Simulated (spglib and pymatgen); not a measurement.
The cell below is in an arbitrary setting: basis, origin, orientation and order of atoms are not standard.

```cif
data_Bi8Co4Dy20
_chemical_formula_sum 'Bi8 Co4 Dy20'
_space_group_name_H-M_alt 'P 1'
_space_group_IT_number 1
_cell_length_a 17.16814
_cell_length_b 15.16616
_cell_length_c 14.74052
_cell_angle_alpha 46.970
_cell_angle_beta 30.841
_cell_angle_gamma 27.946
loop_
_space_group_symop_operation_xyz
  'x, y, z'
loop_
_atom_site_label
_atom_site_type_symbol
_atom_site_fract_x
_atom_site_fract_y
_atom_site_fract_z
_atom_site_occupancy
Bi1 Bi 0.59042 0.37932 0.05038 1
Bi2 Bi 0.95478 0.03272 0.18602 1
Bi3 Bi 0.29636 0.17338 0.20378 1
Bi4 Bi 0.96752 0.51998 0.03262 1
Bi5 Bi 0.10818 0.37932 0.53262 1
Bi6 Bi 0.43702 0.03272 0.70378 1
Bi7 Bi 0.81412 0.17338 0.68602 1
Bi8 Bi 0.44976 0.51998 0.55038 1
Co1 Co 0.88154 0.84708 0.62639 1
Co2 Co 0.00662 0.72200 0.12639 1
Co3 Co 0.39792 0.83070 0.61001 1
Co4 Co 0.52300 0.70562 0.11001 1
Dy1 Dy 0.90329 0.32533 0.11612 1
Dy2 Dy 0.42819 0.01429 0.96749 1
Dy3 Dy 0.40407 0.53841 0.34119 1
Dy4 Dy 0.75779 0.47083 0.42969 1
Dy5 Dy 0.64675 0.08187 0.30671 1
Dy6 Dy 0.77777 0.66471 0.46749 1
Dy7 Dy 0.50125 0.22737 0.62028 1
Dy8 Dy 0.88077 0.84785 0.80671 1
Dy9 Dy 0.10136 0.12726 0.81665 1
Dy10 Dy 0.97635 0.53841 0.76891 1
Dy11 Dy 0.62677 0.88799 0.26891 1
Dy12 Dy 0.00541 0.22321 0.61612 1
Dy13 Dy 0.00047 0.01429 0.39521 1
Dy14 Dy 0.99826 0.73036 0.41975 1
Dy15 Dy 0.35005 0.66471 0.89521 1
Dy16 Dy 0.30318 0.42544 0.91975 1
Dy17 Dy 0.40628 0.82234 0.31665 1
Dy18 Dy 0.39913 0.32949 0.12028 1
Dy19 Dy 0.52377 0.70485 0.92969 1
Dy20 Dy 0.05449 0.88799 0.84119 1
```

Task: Reduce this cell to its standard setting and name the space group.

Result: Orthorhombic, point group mmm, Pearson symbol oP32; the primitive cell holds 32 atoms. Sites, in one of the equivalent choices of origin:

Space group Pnma (No. 62); a = 12.3511 Å, b = 8.8013 Å, c = 8.0457 Å, α = β = γ = 90.00°

```tsv
atom	site	symmetry	x	y	z
Dy	4c	.m.	0.1985	0.7500	0.3475
Dy	4c	.m.	0.1885	0.2500	0.3830
Dy	4c	.m.	0.0021	0.2500	0.9489
Dy	8d	1	0.4368	0.0361	0.1748
Co	4c	.m.	0.0082	0.2500	0.5625
Bi	8d	1	0.1733	0.0089	0.0703
```

Coordinates from mp-1213372 of the Materials Project (computed, not measured). Analysis: spglib and pymatgen, 0.01 Å.
